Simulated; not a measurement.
Some atoms of an NVE trajectory of LiCl (rock salt), cell Li32Cl32, with the crystal as the starting point [in the run: it stayed crystalline; mean temperature 291 K (target 300 K); density 2.01 g/cm³, volume +3 % from the start crystal's]; time step 1.5 fs, velocity Verlet. Method: r2SCAN (plane waves, PAW). On the run's last frame a denser k-mesh moved the forces by 0.003 eV/Å rms, the static pressure by -0.16 GPa and the free energy by -4 meV/atom, which is about how far such values are converged.

```
atom  mass (u)                 x y z (Å)                       v (Å/fs)                 F (eV/Å)
----  --------  ------------------------  -----------------------------  -----------------------
Li12     6.940   2.77350 2.89340 4.79442     0.005831 0.003763 0.008333   -0.1768 -0.1552 0.1893
Cl13    35.450   2.74388 0.26752 5.26380  -0.002075 -0.002455 -0.000896   0.0739 -0.2157 -0.2022
Li18     6.940  -0.02397 7.80912 2.35458    0.003433 -0.004755 0.006299     0.0269 0.0094 0.0562
Li20     6.940  2.74869 7.98391 -0.10109   -0.006136 -0.004833 0.009648   -0.0140 0.0507 -0.0019
Li36     6.940  7.93626 2.76192 -0.13513   -0.001222 0.004322 -0.004788    -0.0413 0.2111 0.1522
Cl47    35.450   5.47382 0.11734 7.72103    0.002661 -0.001821 0.003293   -0.3905 0.1855 -0.3202
Cl48    35.450   5.14666 2.87217 5.12510    0.001589 -0.001268 0.004613    0.3933 -0.6917 0.1248
Cl56    35.450  5.56400 8.06577 -0.03594   -0.006664 0.002783 -0.002432  -0.5143 -0.2092 -0.1767
```

Give their positions one step later.

x' = x + vΔt + FΔt²/(2m), with 1 eV/(Å·u) = 0.0096485 Å/fs².
```csv
atom,x' y' z' (Å)
Li12,2.78197 2.89880 4.80722
Cl13,2.74079 0.26378 5.26240
Li18,-0.01877 7.80200 2.36412
Li20,2.73946 7.97674 -0.08662
Li36,7.93436 2.76874 -0.14207
Cl47,5.47769 0.11466 7.72587
Cl48,5.14916 2.87005 5.13206
Cl56,5.55385 8.06988 -0.03964
```
